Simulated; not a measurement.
DFT, PBE, plane waves, the program's default PAW files: YCl, supercell, atoms displaced (from the phase in space group 166, mp-540884), 4 atoms. Basis and mesh were picked for this test and aren't claimed converged.

```yaml
cell: 9.63, 9.63, 9.63 Å; 22.5, 22.5, 22.5°
distance_to_the_nearest_atom: 2.73 to 2.73 Å
task: single point
k mesh: 6×6×6
hamiltonian.xc: pbe
kind_of_files: paw
scf.occupations.method: fermi_dirac
scf.occupations.width: 0.05 eV
scf.initial_density.chi_scale: 0.1
output.forces: true
binding of workers (--pin): off
k-point pools (--kpoint-pools): 1
memory maximum (--max-ram): 8GiB
accuracy: medium (default)
basis.precision: auto (default)
basis.xc_grid: 2 (default)
scf.eigensolver.kind: auto (default)
scf.convergence.dr2_threshold: 1.14112e-07 (default)
scf.lower_state_search: light (default)
k-points after symmetry: 112
bands_at_the_start: 22
electrons: 36
plane waves at Γ: 2257
cutoff (eV): 420
FFT grid: 27×27×72
symmetry_operations: 1
```

Settings of this run: scf.mixing.algorithm = broyden, scf.mixing.preconditioner = auto, scf.mixing.beta = 0.1, scf.algorithm = auto; 4 threads.

```tsv
iteration	dr2 (eV)	Hψ
1	4.37e2	13845
2	3.26e2	4467
3	1.27e1	11252
4	1.13e1	3372
5	3.00e0	6929
6	4.71e0	5280
7	8.19e0	4682
8	1.11e0	5623
9	3.44e-1	5063
10	1.10e-1	5313
11	9.86e-2	2584
12	3.23e-2	3716
13	2.98e-2	2487
14	1.57e-2	2476
15	6.62e-3	2509
16	4.81e-4	4444
17	1.79e-4	3350
18	1.08e-4	3463
19	8.48e-6	3631
20	4.73e-6	3174
21	1.44e-6	3573
22	1.07e-6	3382
23	7.63e-7	3383
24	6.14e-7	2464
25	4.70e-7	3126
26	3.99e-7	2464
27	2.21e-7	4110
28	1.46e-7	3374
29	1.13e-7	7099
```

It converged after 29 SCF iterations (all cycles of the run, searches included).

### Question
Which change of one setting makes this cycle converge in far fewer steps?

### Answer
Several could match; the one computed here: scf.mixing.beta = not set (13 SCF iterations (all cycles of the run, searches included)) or scf.mixing.beta = 0.7 (13 SCF iterations (all cycles of the run, searches included)) or scf.mixing.beta = 1 (13 SCF iterations (all cycles of the run, searches included)) or scf.mixing.beta = 0.3 (16 SCF iterations (all cycles of the run, searches included)), all else kept. With more settings changed, the fewest of all runs of this system: scf.mixing.algorithm = auto (default), scf.mixing.beta = not set, scf.algorithm = direct_min (10). The first change moves the result by: energy under 0.001 meV/atom, forces (largest component) 0.25 meV/Å. Counts are of single runs.

Keys are those of the program.
